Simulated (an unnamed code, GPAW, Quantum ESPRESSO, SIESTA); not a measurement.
# One structure in several programs: TiIn (P4/mmm, 2 atoms in the cell)

Self-consistent single point.

```yaml
crystal:
  lattice:
    - [2.96351, 0.00000, 0.00000]
    - [0.00000, 2.96351, 0.00000]
    - [0.00000, 0.00000, 4.23930]
  atoms:
    - { symbol: Ti, position: [0.50000, 0.50000, 0.50000] }
    - { symbol: In, position: [0.00000, 0.00000, 0.00000] }
```

Shared settings, as the unnamed code writes them: kpoints.mp_grid.grid = 15 15 10; scf.occupations.method = fermi_dirac; scf.occupations.width = 0.0073 Ry. Potentials and cutoffs stand in the table.

```
code                                                                                                                                 model  pressure (GPa)       cutoff
----------------  ------------------------------------------------------------------------------------------------------------------------  --------------  -----------
SIESTA            LDA PW92, numerical atomic orbitals DZP, PseudoDojo LDA standard norm-conserving potentials (rewritten from UPF to PSML)           -5.24  grid 300 Ry
unnamed                                                                                        LDA (PW92), default PAW files made with PBE           -4.79      default
GPAW                                                                         LDA (Perdew-Wang 92), GPAW PAW datasets LDA (gpaw-data 1.0.1)           -4.99       850 eV
Quantum ESPRESSO                                                                       LDA (PZ), GBRV 1.5 ultrasoft (LDA) pseudopotentials           -4.92        50 Ry
```

On the unnamed code's run: spin polarisation is off.

The spread over the programs that give each value: pressure within 0.45 GPa.

SIESTA uses small atom-centred bases, whose incompleteness enters pressures, forces and empty levels differently from a plane-wave cutoff. The unnamed code's pressure is given at a fixed set of plane waves, as the other plane-wave codes print theirs; with its correction for the finite basis it is -4.75 GPa. The same LDA comes in different parametrisations, which differ slightly.

The starting cell comes from a database of computed structures (which also holds hypothetical and non-ambient phases and stackings), without a prior relaxation at this level. Its lattice was rescaled by a random factor within 2.5 % of one.

Keys are those of the unnamed code.
